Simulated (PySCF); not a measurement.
Gas-phase reaction: SiHF + SiF3 = 2 SiF2 + H

Energies from PySCF, thermal terms from the rigid-rotor harmonic-oscillator model, ideal gas at 1 bar. † marks an energy on the PBE0/def2-TZVP geometry and frequencies; other levels use their own. MP2 and CCSD(T) freeze the core. Open shells (unrestricted): SiF3 (multiplicity 2), H (multiplicity 2); the rest are closed-shell singlets. SiHF: computed as isolated molecules; such fragments, hydroxides, amides, oligomers or adducts are transient or little studied in the gas. MP2 isn't extrapolated to the basis-set limit. CCSD(T) isn't extrapolated to the basis-set limit.

MP2/def2-TZVPP† gives ΔH°(298 K) = 108 kJ.

**Question.** What do CCSD(T)/def2-TZVPP†, r2SCAN/def2-TZVP†, PBE/def2-SVP give?

**Answer.** CCSD(T)/def2-TZVPP†: 110 kJ; r2SCAN/def2-TZVP†: 133 kJ; PBE/def2-SVP: 93 kJ. For scale, ΔH°(298 K) is 108 kJ at this level, 86 kJ at ωB97M-V/def2-TZVP†, and runs from 86 to 162 kJ over the 20 levels computed.
